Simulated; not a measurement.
# Se on Pt(111): change of the work function, part 2 of 4

Wanted: Δφ(θ) for Se/Pt(111), starting from the fcc site.

Plane-wave DFT, PBE, built-in PAW.

So far, work function, upper face (eV): step 2 (the clean slab) 5.70.

## (3) Adsorbate added, k-mesh 4×4×1, coverage 0.111 ML

System of this step: Se/Pt(111). The cell holds 37 atoms: 36 Pt and 1 Se. Its edges and angles: a = 8.316 Å, b = 8.316 Å, c = 27.001 Å, α = 90.0°, β = 90.0°, γ = 60.0°. Vacuum lies along c.

The clean slab as it ended is repeated in the plane and the adsorbate is set on one face; the cell's size fixes the coverage, and the k-mesh shrinks with it to keep the sampling density about even. Adsorbate and upper layers relax, since the dipole depends on the height.

Contents of input.yaml:

```yaml
crystal:
  lattice:
    - [8.3155757468, 1.0e-10, 0.0]
    - [4.1577878733, 7.2014998438, 0.0]
    - [0.0, 0.0, 27.0011192726]
  atoms:
    - { symbol: Pt, position: [0.0, 0.0, 0.3333195157] }
    - { symbol: Pt, position: [0.1111111111, 0.1111111111, 0.4171387468] }
    - { symbol: Pt, position: [0.2222222222, 0.2222222222, 0.5025707421] }
    - { symbol: Pt, position: [0.0, 0.0, 0.5890679306] }
    - { symbol: Pt, position: [0.0, 0.3333333333, 0.3333195157] }
    - { symbol: Pt, position: [0.1111111111, 0.4444444444, 0.4171387468] }
    - { symbol: Pt, position: [0.2222222222, 0.5555555556, 0.5025707421] }
    - { symbol: Pt, position: [0.0, 0.3333333333, 0.5890679306] }
    - { symbol: Pt, position: [0.0, 0.6666666667, 0.3333195157] }
    - { symbol: Pt, position: [0.1111111111, 0.7777777778, 0.4171387468] }
    - { symbol: Pt, position: [0.2222222222, 0.8888888889, 0.5025707421] }
    - { symbol: Pt, position: [0.0, 0.6666666667, 0.5890679306] }
    - { symbol: Pt, position: [0.3333333333, 0.0, 0.3333195157] }
    - { symbol: Pt, position: [0.4444444444, 0.1111111111, 0.4171387468] }
    - { symbol: Pt, position: [0.5555555556, 0.2222222222, 0.5025707421] }
    - { symbol: Pt, position: [0.3333333333, 0.0, 0.5890679306] }
    - { symbol: Pt, position: [0.3333333333, 0.3333333333, 0.3333195157] }
    - { symbol: Pt, position: [0.4444444444, 0.4444444444, 0.4171387468] }
    - { symbol: Pt, position: [0.5555555556, 0.5555555556, 0.5025707421] }
    - { symbol: Pt, position: [0.3333333333, 0.3333333333, 0.5890679306] }
    - { symbol: Pt, position: [0.3333333333, 0.6666666667, 0.3333195157] }
    - { symbol: Pt, position: [0.4444444444, 0.7777777778, 0.4171387468] }
    - { symbol: Pt, position: [0.5555555556, 0.8888888889, 0.5025707421] }
    - { symbol: Pt, position: [0.3333333333, 0.6666666667, 0.5890679306] }
    - { symbol: Pt, position: [0.6666666667, 0.0, 0.3333195157] }
    - { symbol: Pt, position: [0.7777777778, 0.1111111111, 0.4171387468] }
    - { symbol: Pt, position: [0.8888888889, 0.2222222222, 0.5025707421] }
    - { symbol: Pt, position: [0.6666666667, 0.0, 0.5890679306] }
    - { symbol: Pt, position: [0.6666666667, 0.3333333333, 0.3333195157] }
    - { symbol: Pt, position: [0.7777777778, 0.4444444444, 0.4171387468] }
    - { symbol: Pt, position: [0.8888888889, 0.5555555556, 0.5025707421] }
    - { symbol: Pt, position: [0.6666666667, 0.3333333333, 0.5890679306] }
    - { symbol: Pt, position: [0.6666666667, 0.6666666667, 0.3333195157] }
    - { symbol: Pt, position: [0.7777777778, 0.7777777778, 0.4171387468] }
    - { symbol: Pt, position: [0.8888888889, 0.8888888889, 0.5025707421] }
    - { symbol: Pt, position: [0.6666666667, 0.6666666667, 0.5890679306] }
    - { symbol: Se, position: [0.1111111111, 0.1111111111, 0.6666804843] }
kpoints:
  mp_grid: { grid: [4, 4, 1] }
hamiltonian:
  xc: pbe
scf:
  occupations: { method: fermi_dirac, width: 0.1 }
  convergence: { dr2_threshold: 1.0e-08 }
efield:
  axis: 3
  dipole_correction: true
  ramp_position: 0.97
  ramp_width: 0.06
relax:
  f_tol: 0.02
  max_steps: 60
  constraints:
    - { sites: [0, 1, 4, 5, 8, 9, 12, 13, 16, 17, 20, 21, 24, 25, 28, 29, 32, 33] }
output:
  write_potential: true
  write_density: true
  volumetric_format: npy
```

The run is started by

```bash
$ dft run input.yaml --threads 4 --pin off --max-ram 16384MiB --backend cpu --events-out ev --progress --plain --runs-dir out
```

Numbers of over 12 decimals in the logs are rounded to 6 here.

The log of the run:

```text
[...]
Crystal: 37 atoms, lattice volume = 1616.952 Å³
Basis set: ecut = 420 eV, 31507 PW (Γ), exchange–correlation on 120×120×384 points (8 copies of the dense FFT grid, shifted against one another)
Bands: 399, of which v1, the nominal top of the filled ones, is band 332 counted from 1 (331 counted from 0)
Symmetry: 6 space group operations
[...]
k-points: 4 of 16 (time reversal used)
[...]
SCF iter   1: F=—  HF=-456289.381804 eV  |F-HF|=—  |Δ(HF+E_count)|=         —  Δρ=5.39e-3  dr2=2.54e0  ethr=1.77e-3  p=0.112 e·Å  D=1.25e-2 V/Å  ΔV_dip=-0.34 eV  dr2_dipole=3.50e-3  V_vac-E_F(+/−)=4.91/5.25 eV  ⟨swp⟩=7.2  Hψ=6745  notcnv=0  defer=62
[...]
SCF iter  13: F=-456289.309282 eV  HF=-456289.309282 eV  |F-HF|=1.30e-8  |Δ(HF+E_count)|=   1.02e-8  Δρ=2.21e-7  dr2=2.16e-9  ethr=1.51e-12  p=0.135 e·Å  D=1.52e-2 V/Å  ΔV_dip=-0.41 eV  dr2_dipole=9.32e-12  V_vac-E_F(+/−)=5.27/5.68 eV  ⟨swp⟩=9.0  Hψ=9393  notcnv=0
SCF 1 converged in 13 iterations: F = -456289.309282 eV  dr2 = 2.16e-9
[...]
relax step   1: F+E_penalty+E_count = -456289.30928247 eV  Δ(F+E_penalty+E_count) = +0.000e0 eV  max|allowed force component| = 2.492e0 eV/Å  Δτ_max = 0.0000 Å  (13 SCF iters, accepted)
[...]
SCF iter  12: F=-456289.846554 eV  HF=-456289.846554 eV  |F-HF|=7.92e-9  |Δ(HF+E_count)|=   4.32e-8  Δρ=2.67e-7  dr2=3.23e-9  ethr=1.51e-12  p=0.169 e·Å  D=1.89e-2 V/Å  ΔV_dip=-0.51 eV  dr2_dipole=5.63e-11  V_vac-E_F(+/−)=5.17/5.67 eV  ⟨swp⟩=8.8  Hψ=9519  notcnv=0
SCF 2 converged in 12 iterations: F = -456289.846554 eV  dr2 = 3.23e-9
relax step   2: F+E_penalty+E_count = -456289.84655434 eV  Δ(F+E_penalty+E_count) = -5.373e-1 eV  max|allowed force component| = 1.091e0 eV/Å  Δτ_max = 0.1932 Å  (12 SCF iters, accepted)
SCF iter   1: F=—  HF=-456289.937139 eV  |F-HF|=—  |Δ(HF+E_count)|=         —  Δρ=2.74e-3  dr2=1.52e-1  ethr=6.17e-4  p=0.169 e·Å  D=1.89e-2 V/Å  ΔV_dip=-0.51 eV  dr2_dipole=2.88e-2  V_vac-E_F(+/−)=5.16/5.67 eV  ⟨swp⟩=4.8  Hψ=3162  notcnv=0  defer=140
[...]
SCF iter  11: F=-456289.918214 eV  HF=-456289.918214 eV  |F-HF|=1.79e-8  |Δ(HF+E_count)|=   4.11e-8  Δρ=3.56e-7  dr2=4.66e-9  ethr=1.51e-12  p=0.170 e·Å  D=1.90e-2 V/Å  ΔV_dip=-0.51 eV  dr2_dipole=4.17e-10  V_vac-E_F(+/−)=5.16/5.67 eV  ⟨swp⟩=9.0  Hψ=9932  notcnv=0
SCF 3 converged in 11 iterations: F = -456289.918214 eV  dr2 = 4.66e-9
relax step   3: F+E_penalty+E_count = -456289.91821404 eV  Δ(F+E_penalty+E_count) = -7.166e-2 eV  max|allowed force component| = 4.920e-1 eV/Å  Δτ_max = 0.1627 Å  (11 SCF iters, accepted)
[...]
relax step   4: F+E_penalty+E_count = -456289.93007041 eV  Δ(F+E_penalty+E_count) = -1.186e-2 eV  max|allowed force component| = 3.811e-2 eV/Å  Δτ_max = 0.0470 Å  (11 SCF iters, accepted)
SCF iter   1: F=—  HF=-456289.932348 eV  |F-HF|=—  |Δ(HF+E_count)|=         —  Δρ=1.73e-4  dr2=5.21e-4  ethr=5.73e-7  p=0.169 e·Å  D=1.89e-2 V/Å  ΔV_dip=-0.51 eV  dr2_dipole=8.62e-5  V_vac-E_F(+/−)=5.16/5.67 eV  ⟨swp⟩=2.8  Hψ=2840  notcnv=0  defer=142
[...]
SCF iter   8: F=-456289.930544 eV  HF=-456289.930544 eV  |F-HF|=2.41e-8  |Δ(HF+E_count)|=   3.14e-8  Δρ=5.28e-7  dr2=9.49e-9  ethr=1.51e-12  p=0.169 e·Å  D=1.90e-2 V/Å  ΔV_dip=-0.51 eV  dr2_dipole=3.24e-10  V_vac-E_F(+/−)=5.16/5.67 eV  ⟨swp⟩=9.0  Hψ=10194  notcnv=0
SCF 5 converged in 8 iterations: F = -456289.930544 eV  dr2 = 9.49e-9
relax step   5: F+E_penalty+E_count = -456289.93054416 eV  Δ(F+E_penalty+E_count) = -4.737e-4 eV  max|allowed force component| = 3.192e-3 eV/Å  Δτ_max = 0.0042 Å  (8 SCF iters, accepted)
NSCF: frozen V_eff on 4 k-points
[...]
WARN: The output density's exchange-correlation potential varies sharply where the density is thin. Do not read a vacuum level from v_tot or v_xc, or from such a field of the output density. On a cell that repeats whose density bears no net charge and no dipole along the vacuum's axis use v_es (v_loc + v_h of the components); under efield.dipole_correction with no amplitude use v_es + v_field, which holds any externa [...]
SCF converged after 8 iterations
Free energy (F): -456289.930544 eV
[...]
Internal energy: -456287.997309 eV  (E = F + TS)
E sigma→0 (E₀):  -456288.963927 eV
Entropy (-TS):   -1.933235 eV (-52.250 meV/atom)
Fermi energy:    4.425947 eV
Dipole field:    D = 0.018951 V/Å  (p = 0.169339 e·Å, saw-weighted, corrected)
Work function:   Φ+ = 5.1625 eV   Φ− = 5.6742 eV
[...]
--- Forces (eV/Å), atoms counted from 1 ---
  atom   1  Pt    -0.02460913    -0.01420809    -0.47718698
  atom   2  Pt     0.00000000     0.00000000     0.57115520
  atom   3  Pt     0.00013729     0.00007927    -0.00095304
  atom   4  Pt     0.00276397     0.00159578    -0.00028067
  atom   5  Pt    -0.00000000     0.02841618    -0.47718698
  atom   6  Pt    -0.07789366     0.04130247     0.49988690
  atom   7  Pt    -0.00088103     0.00050866     0.00093308
  atom   8  Pt     0.00000000    -0.00319156    -0.00028067
  atom   9  Pt     0.05027644    -0.02902712    -0.51018966
  atom  10  Pt    -0.07471581     0.04680665     0.49988690
  atom  11  Pt     0.00000000    -0.00015853    -0.00095304
  atom  12  Pt     0.00116926    -0.00067507    -0.00040837
  atom  13  Pt     0.02460913    -0.01420809    -0.47718698
  atom  14  Pt    -0.00317785    -0.08810912     0.49988690
  atom  15  Pt     0.00000000    -0.00101733     0.00093308
  atom  16  Pt    -0.00276397     0.00159578    -0.00028067
  atom  17  Pt     0.00875662     0.00505564    -0.50888006
  atom  18  Pt     0.00000000     0.00000000     0.42856222
  atom  19  Pt     0.00088103     0.00050866     0.00093308
  atom  20  Pt    -0.00258453    -0.00149218     0.00015432
  atom  21  Pt     0.00000000    -0.01011128    -0.50888006
  atom  22  Pt     0.07471581     0.04680665     0.49988690
  atom  23  Pt     0.00002578    -0.00001488    -0.00062893
  atom  24  Pt    -0.00000000     0.00298435     0.00015432
  atom  25  Pt    -0.00000000     0.05805424    -0.51018966
  atom  26  Pt     0.00317785    -0.08810912     0.49988690
  atom  27  Pt    -0.00013729     0.00007927    -0.00095304
  atom  28  Pt    -0.00000000     0.00135015    -0.00040837
  atom  29  Pt    -0.00875662     0.00505564    -0.50888006
  atom  30  Pt     0.07789366     0.04130247     0.49988690
  atom  31  Pt    -0.00000000     0.00002976    -0.00062893
  atom  32  Pt     0.00258453    -0.00149218     0.00015432
  atom  33  Pt    -0.05027644    -0.02902712    -0.51018966
  atom  34  Pt    -0.00000000     0.00000000     0.49280172
  atom  35  Pt    -0.00002578    -0.00001488    -0.00062893
  atom  36  Pt    -0.00116926    -0.00067507    -0.00040837
  atom  37  Se     0.00000000    -0.00000000     0.00048886
  max |Σ_I F_I| component: 8.44e-6 eV/Å
--- Band table (eV) ---
  k-point 0: bands = [... 328 lower, 4.0268, 4.0501, 4.0501, 4.0777, 4.0878, 4.0878, 4.0940, 4.0940, ... 63 higher]
  k-point 1: bands = [... 328 lower, 4.2724, 4.2766, 4.3067, 4.3322, 4.3795, 4.4032, 4.4440, 4.4881, ... 63 higher]
  k-point 2: bands = [... 328 lower, 4.3849, 4.4041, 4.4061, 4.4201, 4.5725, 4.5910, 4.6101, 4.7019, ... 63 higher]
  k-point 3: bands = [... 328 lower, 4.3648, 4.3881, 4.4675, 4.5048, 4.5182, 4.5240, 4.5398, 4.5804, ... 63 higher]
--- Relaxed structure (5 steps of the walk, 5 accepted, 0 SCFs on fresh bases) ---
  F+E_penalty+E_count = -456289.93054416 eV   max|allowed force component| = 3.192e-3 eV/Å
  atoms:
    - { symbol: Pt, position: [1.1111113280699718e-11, 1.111111328069972e-11, 0.333320] }
    - { symbol: Pt, position: [0.111111, 0.111111, 0.417139] }
    - { symbol: Pt, position: [0.222028, 0.222028, 0.503076] }
    - { symbol: Pt, position: [-0.00636444, -0.00636444, 0.591541] }
    - { symbol: Pt, position: [1.1111112030448567e-11, 0.333333, 0.333320] }
    - { symbol: Pt, position: [0.111111, 0.444444, 0.417139] }
    - { symbol: Pt, position: [0.221983, 0.555675, 0.502309] }
    - { symbol: Pt, position: [-0.00636444, 0.346062, 0.591541] }
    - { symbol: Pt, position: [-2.2222168549745902e-11, 0.666667, 0.333320] }
    - { symbol: Pt, position: [0.111111, 0.777778, 0.417139] }
    - { symbol: Pt, position: [0.222028, 0.889277, 0.503076] }
    - { symbol: Pt, position: [0.000109864, 0.666612, 0.589727] }
    - { symbol: Pt, position: [0.333333, 1.1111113280699718e-11, 0.333320] }
    - { symbol: Pt, position: [0.444444, 0.111111, 0.417139] }
    - { symbol: Pt, position: [0.555675, 0.221983, 0.502309] }
    - { symbol: Pt, position: [0.346062, -0.00636444, 0.591541] }
    - { symbol: Pt, position: [0.333333, 0.333333, 0.333320] }
    - { symbol: Pt, position: [0.444444, 0.444444, 0.417139] }
    - { symbol: Pt, position: [0.555675, 0.555675, 0.502309] }
    - { symbol: Pt, position: [0.335296, 0.335296, 0.588923] }
    - { symbol: Pt, position: [0.333333, 0.666667, 0.333320] }
    - { symbol: Pt, position: [0.444444, 0.777778, 0.417139] }
    - { symbol: Pt, position: [0.553508, 0.889913, 0.503508] }
    - { symbol: Pt, position: [0.335296, 0.662742, 0.588923] }
    - { symbol: Pt, position: [0.666667, -2.22222043069289e-11, 0.333320] }
    - { symbol: Pt, position: [0.777778, 0.111111, 0.417139] }
    - { symbol: Pt, position: [0.889277, 0.222028, 0.503076] }
    - { symbol: Pt, position: [0.666612, 0.000109864, 0.589727] }
    - { symbol: Pt, position: [0.666667, 0.333333, 0.333320] }
    - { symbol: Pt, position: [0.777778, 0.444444, 0.417139] }
    - { symbol: Pt, position: [0.889913, 0.553508, 0.503508] }
    - { symbol: Pt, position: [0.662742, 0.335296, 0.588923] }
    - { symbol: Pt, position: [0.666667, 0.666667, 0.333320] }
    - { symbol: Pt, position: [0.777778, 0.777778, 0.417139] }
    - { symbol: Pt, position: [0.889913, 0.889913, 0.503508] }
    - { symbol: Pt, position: [0.666612, 0.666612, 0.589727] }
    - { symbol: Se, position: [0.111111, 0.111111, 0.655186] }
```

It took 13 min on 4 threads of Arm Neoverse V1, shared host; peak memory 11 GiB; 39 min of CPU time.

Step by step:

```
step  energy less that of the first step (eV)  largest force component (eV/Å)
   1                                   0.0000                          2.4920
   2                                  -0.5373                          1.0913
   3                                  -0.6089                          0.4920
   4                                  -0.6208                          0.0381
   5                                  -0.6213                          0.0032
```

Forces are held to the 6 operations that the run works with; a distortion that breaks them can't arise in this run.

The atoms that moved most (Å):

```
atom      dx      dy      dz  length
Se37   0.000   0.000  -0.310   0.310
Pt16   0.079  -0.046   0.067   0.113
 Pt4  -0.079  -0.046   0.067   0.113
 Pt8   0.000   0.092   0.067   0.113
Pt35   0.013   0.007   0.025   0.029
Pt31   0.000  -0.015   0.025   0.029
Pt23  -0.013   0.007   0.025   0.029
Pt24   0.000  -0.028  -0.004   0.029
```

The relaxed structure:

```
Pt Se
1.0
     8.31558    0.00000    0.00000
     4.15779    7.20150    0.00000
     0.00000    0.00000   27.00112
Pt Se
36 1
Direct
  0.00000 0.00000 0.33332
  0.11111 0.11111 0.41714
  0.22203 0.22203 0.50308
  0.99364 0.99364 0.59154
  0.00000 0.33333 0.33332
  0.11111 0.44444 0.41714
  0.22198 0.55568 0.50231
  0.99364 0.34606 0.59154
  0.00000 0.66667 0.33332
  0.11111 0.77778 0.41714
  0.22203 0.88928 0.50308
  0.00011 0.66661 0.58973
  0.33333 0.00000 0.33332
  0.44444 0.11111 0.41714
  0.55568 0.22198 0.50231
  0.34606 0.99364 0.59154
  0.33333 0.33333 0.33332
  0.44444 0.44444 0.41714
  0.55568 0.55568 0.50231
  0.33530 0.33530 0.58892
  0.33333 0.66667 0.33332
  0.44444 0.77778 0.41714
  0.55351 0.88991 0.50351
  0.33530 0.66274 0.58892
  0.66667 0.00000 0.33332
  0.77778 0.11111 0.41714
  0.88928 0.22203 0.50308
  0.66661 0.00011 0.58973
  0.66667 0.33333 0.33332
  0.77778 0.44444 0.41714
  0.88991 0.55351 0.50351
  0.66274 0.33530 0.58892
  0.66667 0.66667 0.33332
  0.77778 0.77778 0.41714
  0.88991 0.88991 0.50351
  0.66661 0.66661 0.58973
  0.11111 0.11111 0.65519
```

This step gave:

```
energy at zero smearing        : -456288.9639 eV
work function, upper face      : 5.163 eV
work function, lower face      : 5.674 eV
dipole along the normal        : 0.1693 e·Å
step between the vacuum levels : -0.5117 eV
```

Running mean over 2.263 Å of the planar mean; the ramp of the sawtooth is left out. Electron's electrostatic potential energy less the Fermi level against z:

```
z (Å)  electron's electrostatic potential energy less the Fermi level (eV)
  3.5                                                                 5.67
  4.0                                                                 5.67
  4.5                                                                 5.67
  5.0                                                                 5.67
  5.5                                                                 5.66
  6.0                                                                 5.61
  6.5                                                                 5.42
  7.0                                                                 4.60
  7.5                                                                 1.21
  8.0                                                                -4.97
  8.5                                                                -9.96
  9.0                                                                -11.6
  9.5                                                                -11.9
 10.0                                                                -12.1
 10.5                                                                -12.1
 11.0                                                                -12.2
 11.5                                                                -12.1
 12.0                                                                -11.7
 12.5                                                                -11.5
 13.0                                                                -11.8
 13.5                                                                -12.1
 14.0                                                                -11.8
 14.5                                                                -11.1
 15.0                                                                -11.1
 15.5                                                                -11.6
 16.0                                                                -11.7
 16.5                                                                -10.1
 17.0                                                                -5.08
 17.5                                                                0.616
 18.0                                                                 3.48
 18.5                                                                 4.29
 19.0                                                                 4.71
 19.5                                                                 5.00
 20.0                                                                 5.13
 20.5                                                                 5.16
 21.0                                                                 5.16
 21.5                                                                 5.16
 22.0                                                                 5.16
 22.5                                                                 5.16
 23.0                                                                 5.16
 23.5                                                                 5.16
```

The relaxation took 5 steps and lowered the energy by 0.62 eV; the largest force on the free atoms ends at 0.0032 eV/Å.

The covered face has 5.16 eV, -0.54 eV against the clean one; the bare back face has moved by +0.00 eV, a measure of how thin the slab is.

(Continued in part 3 of 4.)

[Logs are printed without paths, hosts, clocks, repeated set-up lines and the standing remarks that a program may print on its own settings, such as how far it seeks lower states.]

[Hosts, paths, dates, database ids (printed as entryN), source tags and the programs' standing remarks are cut or masked in the printed files.]

[Maps of the electrostatic potential energy from the program leave out the sawtooth potential of an applied field or a dipole correction, so their vacuum need not be flat; planar profiles and work functions include it.]
